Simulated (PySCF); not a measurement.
Gas-phase reaction: 2 SiH₄ + C₂H₄ → 2 CH₃SiH₃

Energies from PySCF (xtb for GFN2), thermal terms from the rigid-rotor harmonic-oscillator model, ideal gas at 1 bar. † marks an energy on the PBE0/def2-TZVP geometry and frequencies; other levels use their own. CCSD(T) freezes the core. All species are closed-shell singlets. CCSD(T) isn't extrapolated to the basis-set limit; its ΔH°(298 K) is -148.0 kJ in def2-SVP and -163.9 kJ in def2-TZVPP. The harmonic model lacks anharmonicity and excited electronic states, which grow with temperature; levels with a mode under 35 cm⁻¹ are left out. Internal rotation in CH₃SiH₃ is treated as a harmonic vibration of one conformer, which makes the entropy rough.

ΔH° and ΔS° at 298 K: CCSD(T)/def2-SVP† -148 kJ, -117 J/K; CCSD(T)/def2-TZVPP† -164 kJ, -117 J/K; GFN2-xTB -85 kJ, -114 J/K.

Problem. With the heat capacities included, give log10 K (1 bar) at 1000, 1200, 1400, 2000, 2500 K from CCSD(T)/def2-SVP†, CCSD(T)/def2-TZVPP†, GFN2-xTB.

Solution. 
```tsv
T (K)	CCSD(T)/def2-SVP†	CCSD(T)/def2-TZVPP†	GFN2-xTB
1000	1.8	2.7	-1.4
1200	0.6	1.3	-2.1
1400	-0.2	0.4	-2.5
2000	-1.7	-1.3	-3.3
2500	-2.4	-2.0	-3.7
```
